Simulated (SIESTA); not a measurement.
SIESTA 5.4.2, DFT, PBE, numerical atomic orbitals DZP, PseudoDojo PBE standard norm-conserving (rewritten from UPF to PSML): K5As2Au, long cell, atoms displaced (from the phase in space group 194, mp-8683) (K20As8Au4), 32 atoms. Basis and mesh were picked for this test and aren't claimed converged.

```json
{
 "cell": "5.73, 5.73, 38.57 Å; 90, 90, 120°",
 "distance_to_the_nearest_atom": "2.45 to 3.34 Å",
 "task": "scf",
 "k mesh": "4×4×1",
 "PAO.BasisSize": "DZP",
 "PAO.EnergyShift": "0.01 Ry",
 "MeshCutoff": "300 Ry",
 "ElectronicTemperature": "300 K",
 "MaxSCFIterations": "200",
 "SCF.DM.Tolerance": "0.0001",
 "Diag.ParallelOverK": "true",
 "SolutionMethod": "diagon (default)",
 "Diag.Algorithm": "Divide-and-Conquer (default)",
 "SCF.H.Tolerance": "0.001 eV (default)",
 "k-points": "11",
 "basis_orbitals": "400",
 "electrons": "376",
 "real_space_mesh": "54×54×432"
}
```

Settings of this run: SCF.Mixer.Method = Pulay, SCF.Mixer.Weight = 0.25, SCF.Mixer.History = 2, SCF.Mix = Hamiltonian, SCF.Mixer.Restart = 0, SCF.Mixer.Variant = stable; 2 ranks.

```tsv
iteration	FreeEng (eV)	dDmax	dHmax (eV)
1	-55453.149743	0.746513	34.043697
2	-55547.019032	0.601837	8.495936
3	-55556.634709	0.097829	2.283564
4	-55557.564270	0.043867	1.845852
5	-55557.667386	0.021063	1.263875
6	-55557.762548	0.016350	0.543247
7	-55557.800873	0.010418	0.397131
8	-55557.824548	0.012578	0.332056
9	-55557.823042	0.003212	0.274786
10	-55557.827159	0.003374	0.146342
11	-55557.828823	0.002540	0.115637
12	-55557.829289	0.001477	0.102859
13	-55557.829414	0.000682	0.063928
14	-55557.829562	0.000654	0.041843
15	-55557.829665	0.000834	0.032129
16	-55557.829663	0.000243	0.031267
17	-55557.829684	0.000251	0.016055
18	-55557.829693	0.000216	0.012697
19	-55557.829697	0.000262	0.010016
20	-55557.829697	0.000063	0.007921
21	-55557.829699	0.000104	0.004891
22	-55557.829699	0.000119	0.003620
23	-55557.829699	0.000031	0.003536
24	-55557.829700	0.000030	0.001965
25	-55557.829700	0.000034	0.001503
26	-55557.829700	0.000049	0.001104
27	-55557.829700	0.000008	0.001017
28	-55557.829700	0.000018	0.000594
```

It converged after 28 SCF iterations.

Question: The cycle is slow. Which setting should be changed?

Answer: This is not unique; one that fits is SCF.Mixer.History = 6 (14 SCF iterations), all else kept. The first change moves the result by: energy equal as printed, forces (largest component) 0.077 meV/Å, pressure under 0.001 GPa. Counts are of single runs.
